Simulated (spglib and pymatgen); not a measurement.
Space group P6/mmm (No. 191); a = b = 5.1109 Å, c = 8.3237 Å, α = β = 90.00°, γ = 120.00°

| atom | site | symmetry | x | y | z |
|---|---|---|---|---|---|
| Dy | 1a | 6/mmm | 0.0000 | 0.0000 | 0.0000 |
| Cr | 6i | 2mm | 0.5000 | 0.5000 | 0.2505 |
| Ge | 2c | -6m2 | 0.3333 | 0.6667 | 0.0000 |
| Ge | 2d | -6m2 | 0.3333 | 0.6667 | 0.5000 |
| Ge | 2e | 6mm | 0.0000 | 0.0000 | 0.3458 |

Problem. How many optical modes are there at Γ, of which symmetry, and which show in IR and Raman spectra?

Solution. Point group 6/mmm, 13 atoms in the primitive cell, 39 modes. Γ = 2A1g + 3B1g + B2g + 3E1g + 3E2g + 5A2u + B1u + B2u + 6E1u + E2u. Acoustic: A2u + E1u. IR active: 4A2u + 5E1u. Raman active: 2A1g + 3E1g + 3E2g. Silent: 3B1g + B2g + B1u + B2u + E2u. (Labels as in phonopy's character tables, standard setting.)

Structure: Materials Project mp-1105070, relaxed with DFT. Analysis: spglib and pymatgen, 0.01 Å.
